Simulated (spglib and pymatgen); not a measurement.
## Li$_{2}$Ca: one structure

A powder of Li$_{2}$Ca is cubic.

Simulated powder pattern, Cu Kα, λ = 1.54184 Å (kinematic, ideal powder, no thermal factors, no anomalous dispersion; the 18 strongest lines at most, above 1 %, up to 2θ = 90°):

```
2θ (°)  I/Imax (%)
------  ----------
17.47           80
28.73          100
33.82           87
35.37          2.2
41.07           10
44.95           18
50.89           36
54.22           27
59.49           17
62.51           12
67.38           14
70.21          8.5
74.84          1.8
77.56          5.9
82.04           15
84.70           15
89.11          2.5
```

Question: What lattice and cell parameters give these lines?

Answer: With 1/d² = (h² + k² + l²)/a², the values of sin²θ stand in the ratios 3 : 8 : 11 : 12 : 16 : 19 : 24 : 27 : 32 : 35 : 40 : 43 : 48 : 51 : 56 : 59 : 64. Centring F, a = b = c = 8.790 Å, α = β = γ = 90.00°. Lines: 17.47° (111), 28.73° (220), 33.82° (311), 35.37° (222), 41.07° (400), 44.95° (331), 50.89° (422), 54.22° (511)+(333), 59.49° (440), 62.51° (531), 67.38° (620), 70.21° (533), 74.84° (444), 77.56° (711)+(551), 82.04° (642), 84.70° (731)+(553), 89.11° (800). The structure behind the pattern has space group Fd-3m, origin choice 1 (No. 227); the lines alone need not fix it.

Coordinates from mp-11644 of the Materials Project (computed, not measured). Worked out with spglib and pymatgen to 0.01 Å.
